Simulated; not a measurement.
## Unnamed-code run on Tl2Pd3S2 (P1, 7 atoms in the cell): self-consistent single point

Method of the run: LDA (PW92), default PAW files made with PBE (plane waves; the unnamed code).

The input file:

Input for the unnamed code:
```yaml
# Tl2Pd3S2
crystal:
  lattice:
    - [2.94769000, 1.70185000, 4.71070700]
    - [-2.94769000, 1.70185000, 4.71070700]
    - [0.00000000, -3.40369900, 4.71070700]
  atoms:
    - { symbol: Tl, position: [-0.00460000, 0.00155600, -0.00118900] }
    - { symbol: Tl, position: [0.49194400, 0.49343500, 0.50505600] }
    - { symbol: Pd, position: [-0.00081100, 0.00336200, 0.49570700] }
    - { symbol: Pd, position: [0.49283100, 0.00581300, 0.00870600] }
    - { symbol: Pd, position: [0.00580200, 0.49346800, -0.00576000] }
    - { symbol: S, position: [0.72969200, 0.72220000, 0.71781100] }
    - { symbol: S, position: [0.28514200, 0.28016500, 0.27967000] }
kpoints:
  mp_grid: { grid: [4, 4, 4] }
hamiltonian:
  xc: lda
  pseudopotentials: { kind: paw }
scf:
  occupations: { method: fermi_dirac, width: 0.0073 Ry }
output:
  forces: true
  eigenvalues: true
  stress: true
```

Log, with long lists cut:

```
WARN basis.ecutwfc = 420 eV, the default
WARN dft: RAYON_NUM_THREADS=1 ignored (pool sized by the plan → 1); use --threads N
Pseudopotentials: kind: paw
Pseudopotential: Tl, paw, valence charge 13
Pseudopotential: Pd, paw, valence charge 18
Pseudopotential: S, paw, valence charge 6
Crystal: 7 atoms, lattice volume = 141.788 Å³
Basis set: ecut = 420 eV, 2733 PW (Γ)
Bands: 56, of which v1, the nominal top of the filled ones, is band 46 counted from 1 (45 counted from 0)
Symmetry: 1 space group operations
Space group: P1 (ITA 1), of the structure as read, at distance tolerance 5.2e-5 Å
k-points: 36 of 64 (time reversal used)
PAW frozen core: Tl, regenerated for the run's functional, and the local potential with it
PAW frozen core: Pd, regenerated for the run's functional, and the local potential with it
PAW frozen core: S, regenerated for the run's functional, and the local potential with it
Initial density: superposition of atomic densities (neutral atoms: chi_scale 0, normalization atom), corrected by the library's trained network
Initial wavefunctions: pseudopotential atomic-orbital guess
Eigensolver: davidson
Functional: x = slater, c = lda
SCF iter   1: F=—  HF=-44568.631422 eV  |F-HF|=—  |Δ(HF+E_count)|=         —  Δρ=1.17e-2  dr2=2.15e-1  ethr=1.77e-3  ⟨swp⟩=6.1  Hψ=7806  notcnv=0  defer=37
all-band conjugate gradients solve this SCF's bands
preconditioner: auto → Kerker (q_TF=auto, 2.539 Å⁻¹)
SCF iter   2: F=—  HF=-44568.588180 eV  |F-HF|=—  |Δ(HF+E_count)|=   4.32e-2  Δρ=5.13e-3  dr2=4.77e-2  ethr=2.34e-4  ⟨swp⟩=1.0  Hψ=2340  notcnv=0  defer=48
SCF iter   3: F=—  HF=-44568.575715 eV  |F-HF|=—  |Δ(HF+E_count)|=   1.25e-2  Δρ=1.19e-3  dr2=4.51e-3  ethr=5.19e-5  ⟨swp⟩=2.7  Hψ=3163  notcnv=0  defer=48
SCF iter   4: F=—  HF=-44568.574541 eV  |F-HF|=—  |Δ(HF+E_count)|=   1.17e-3  Δρ=3.19e-4  dr2=3.23e-4  ethr=4.91e-6  ⟨swp⟩=2.1  Hψ=2442  notcnv=0  defer=48
SCF iter   5: F=—  HF=-44568.574459 eV  |F-HF|=—  |Δ(HF+E_count)|=   8.18e-5  Δρ=8.01e-5  dr2=1.57e-5  ethr=3.51e-7  ⟨swp⟩=2.0  Hψ=2591  notcnv=0  defer=48
SCF iter   6: F=—  HF=-44568.574452 eV  |F-HF|=—  |Δ(HF+E_count)|=   7.32e-6  Δρ=2.54e-5  dr2=1.41e-6  ethr=1.71e-8  ⟨swp⟩=2.2  Hψ=2883  notcnv=0  defer=48
SCF iter   7: F=—  HF=-44568.574451 eV  |F-HF|=—  |Δ(HF+E_count)|=   2.06e-7  Δρ=7.30e-6  dr2=1.50e-7  ethr=1.53e-9  ⟨swp⟩=2.4  Hψ=3197  notcnv=0  defer=48
SCF iter   8: F=-44568.574451 eV  HF=-44568.574451 eV  |F-HF|=1.44e-8  |Δ(HF+E_count)|=   2.29e-8  Δρ=2.90e-6  dr2=2.17e-8  ethr=1.09e-10  ⟨swp⟩=9.6  Hψ=7729  notcnv=0
SCF 1 converged in 8 iterations: F = -44568.574451 eV  dr2 = 2.17e-8
SCF converged after 8 iterations
Free energy (F): -44568.574451 eV
Harris-Foulkes:  -44568.574451 eV  (|F-HF|=1.44e-8)
Internal energy: -44568.440653 eV  (E = F + TS)
E sigma→0 (E₀):  -44568.507552 eV
Entropy (-TS):   -0.133798 eV (-19.114 meV/atom)
Fermi energy:    11.703492 eV
--- Per-component energies (eV) ---
  E_band       = -754.770818
  E_kinetic    = 2424.859428
  E_local      = -10582.962582  (includes V_loc(G=0)·N_el)
  E_nonlocal   = 1371.948400
  E_hartree    = 4344.259699
  E_xc         = -1150.885611
  E_vxc        = -1092.778670  (∫ρ·V_xc dr)
  E_paw        = -31747.380487  (= ΣΔE_a)
  E_vpaw       = -1564.349438  (= ΣTr[D̂ρ^β])
  E_aug_tail   = 0.000657  (compensation charges beyond the density's cutoff)
  E_ewald      = -9230.345633
  E_core_change = 2.065475  (= ΣΔE_core)
  E_smearing   = -0.133798  (= −TS)
  E_closure    = 0.000000  (closes the sum)
  Σ components = -44568.574451   (vs F -44568.574451, Δ=0.00e0)
--- Forces (eV/Å), atoms counted from 1 ---
  atom   1  Tl     0.02753653    -0.01466261     0.01671270
  atom   2  Tl     0.05125684     0.20932568     0.09009953
  atom   3  Pd    -0.02669251    -0.00777990     0.25267601
  atom   4  Pd     0.76440830     0.35378995    -0.37075567
  atom   5  Pd    -0.18401099    -0.12882652     0.31391025
  atom   6  S     -0.32269409    -0.25657103     0.12459044
  atom   7  S     -0.30981038    -0.15527866    -0.42722877
  max |Σ_I F_I| component: 6.31e-6 eV/Å
--- Stress (GPa, compression-positive) ---
       -5.519063      -0.000767       0.028464
       -0.000767      -5.354445       0.140226
        0.028464       0.140226      -5.621737
  P = ⅓ Tr σ = -5.4984 GPa (-54.984 kbar)
  The stress holds the Pulay correction. Without it, at fixed plane waves, as pw.x and ABINIT print it: P = -5.5310 GPa
--- Band table (eV; the first three rows and the last of 36) ---
  k-point 0: bands = ["-72.6972", "-72.6849", "-72.6736", "-38.8141", "-38.7351", "-38.7198", "-38.4357", "-38.3915", "-38.3862", "-38.3311", "-38.3276", "-38.2930", "-2.0757", "-0.7545", "0.4002", "0.4013", "0.4107", "0.5339", "0.5342", "0.6153", [...]
  k-point 1: bands = ["-72.6961", "-72.6858", "-72.6737", "-38.8018", "-38.7449", "-38.7194", "-38.4288", "-38.3951", "-38.3807", "-38.3346", "-38.3319", "-38.2977", "-1.8964", "-0.9929", "0.4198", "0.4345", "0.4569", "0.5595", "0.5780", "0.6213", [...]
  k-point 2: bands = ["-72.6948", "-72.6870", "-72.6739", "-38.7793", "-38.7650", "-38.7190", "-38.4171", "-38.4035", "-38.3734", "-38.3405", "-38.3352", "-38.3024", "-1.5210", "-1.4007", "0.4356", "0.4500", "0.5162", "0.5978", "0.6084", "0.6159", [...]
  k-point 35: bands = ["-72.6971", "-72.6849", "-72.6736", "-38.8142", "-38.7351", "-38.7198", "-38.4362", "-38.3916", "-38.3863", "-38.3312", "-38.3276", "-38.2930", "-1.6822", "-1.2221", "0.5190", "0.5197", "0.5730", "0.5862", "0.5871", "0.5945", [...]
```

The run converged in 8 iterations.

The starting cell comes from a database of computed structures (which also holds hypothetical and non-ambient phases and stackings), without a prior relaxation at this level. Its atoms were displaced at random from the sites of space group no. 166. Spin-orbit coupling is off. Spin polarisation is off. With a pressure of about -5 GPa the cell is away from its equilibrium volume at this level. The unnamed code's pressure includes its estimate of the finite-basis (Pulay) stress.
